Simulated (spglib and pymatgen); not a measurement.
**Er3Ga8Rh3 in Immm**

Space group Immm (No. 71); a = 4.1932 Å, b = 9.8716 Å, c = 12.2164 Å, α = 90.00°, β = 90.00°, γ = 90.00°

| atom | site | symmetry | x | y | z |
|---|---|---|---|---|---|
| Er | 2c | mmm | 0.0000 | 0.0000 | 0.5000 |
| Er | 4i | mm2 | 0.0000 | 0.0000 | 0.1720 |
| Ga | 8l | m.. | 0.0000 | 0.2849 | 0.3752 |
| Ga | 8l | m.. | 0.0000 | 0.3720 | 0.1654 |
| Rh | 2b | mmm | 0.5000 | 0.0000 | 0.0000 |
| Rh | 4g | m2m | 0.0000 | 0.2137 | 0.0000 |

Task: Expand the sites to the full conventional cell.

Result: 28 atoms, in fractional coordinates:

```
atom       x       y       z
----  ------  ------  ------
Er    0.0000  0.0000  0.5000
Er    0.5000  0.5000  0.0000
Er    0.0000  0.0000  0.1720
Er    0.0000  0.0000  0.8280
Er    0.5000  0.5000  0.3280
Er    0.5000  0.5000  0.6720
Ga    0.0000  0.2849  0.3752
Ga    0.0000  0.2849  0.6248
Ga    0.0000  0.7151  0.3752
Ga    0.0000  0.7151  0.6248
Ga    0.5000  0.2151  0.1248
Ga    0.5000  0.2151  0.8752
Ga    0.5000  0.7849  0.1248
Ga    0.5000  0.7849  0.8752
Ga    0.0000  0.3720  0.1654
Ga    0.0000  0.3720  0.8346
Ga    0.0000  0.6280  0.1654
Ga    0.0000  0.6280  0.8346
Ga    0.5000  0.1280  0.3346
Ga    0.5000  0.1280  0.6654
Ga    0.5000  0.8720  0.3346
Ga    0.5000  0.8720  0.6654
Rh    0.0000  0.5000  0.5000
Rh    0.5000  0.0000  0.0000
Rh    0.0000  0.2137  0.0000
Rh    0.0000  0.7863  0.0000
Rh    0.5000  0.2863  0.5000
Rh    0.5000  0.7137  0.5000
```

Coordinates from mp-1104574 of the Materials Project (computed, not measured). Analysis: spglib and pymatgen, 0.01 Å.
